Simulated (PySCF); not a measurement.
Gas-phase reaction: 2 SiOCl2 + 4 HOCl ⇌ 2 SiCl3OH + 2 HO2 + Cl2

Computed with PySCF (xtb for GFN2) and rigid-rotor harmonic-oscillator thermochemistry at 1 bar. † marks an energy on the PBE0/def2-TZVP geometry and frequencies; other levels use their own. CCSD(T) freezes the core. Open shells (unrestricted): HO2 (multiplicity 2); the rest are closed-shell singlets. GFN2 has no spin-polarisation term. SiOCl2, SiCl3OH: computed as isolated molecules; such fragments, hydroxides, amides, oligomers or adducts are transient or little studied in the gas. CCSD(T) isn't extrapolated to the basis-set limit; its ΔH°(298 K) is -489.6 kJ in def2-SVP and -420.5 kJ in def2-TZVPP. The harmonic model lacks anharmonicity and excited electronic states, which grow with temperature; levels with a mode under 35 cm⁻¹ are left out. Internal rotation in SiCl3OH is treated as a harmonic vibration of one conformer, which makes the entropy rough.

```csv
level,"ΔE electronic, kJ","ΔH°(298 K), kJ","ΔS°(298 K), J/K","ΔG°(800 K), kJ"
BLYP/def2-TZVP†,-357,-353,-163,-229
CCSD(T)/def2-TZVPP†,-424,-421,-163,-296
GFN2-xTB,168,169,-156,287
HF/def2-TZVP†,-631,-628,-163,-503
M06-2X/def2-TZVP†,-455,-451,-163,-327
PBE/def2-SVP,-478,-474,-164,-349
PBE/def2-TZVP†,-403,-399,-163,-275
r2SCAN/def2-TZVP†,-470,-467,-163,-342
LDA/def2-TZVP†,-420,-416,-163,-292
```
ΔH° is lowest at HF/def2-TZVP† and highest at GFN2-xTB. No reference value is set beside these.
